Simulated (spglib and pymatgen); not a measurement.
**Cs₂In(IO₃)₆: a form to analyse**

Cs2In(IO3)6: triclinic, a = 8.0038 Å, b = 8.0323 Å, c = 8.0666 Å, α = 97.35°, β = 98.48°, γ = 97.92°.

Problem. Give the spacings of the planes (-1 3 3) and (130) and the angle between them.

Solution. d(-1 3 3) = 1.772 Å, d(130) = 2.374 Å, angle between normals 47.9°; both lie in the zone [-3 1 -2].

Problem. Compute d for (013) and (-1 1 3) and their interplanar angle.

Solution. d(013) = 2.387 Å, d(-1 1 3) = 2.423 Å, angle between normals 17.7°; both lie in the zone [0 -3 1].

Problem. Give the spacings of the planes (-2 3 2) and (1 -2 1) and the angle between them.

Solution. d(-2 3 2) = 1.994 Å, d(1 -2 1) = 3.483 Å, angle between normals 124.6°; both lie in the zone [741].

The structure is the DFT-relaxed one (GGA, GGA+U or r2SCAN) of Materials Project entry mp-1194101. Analysis: spglib and pymatgen, 0.01 Å.
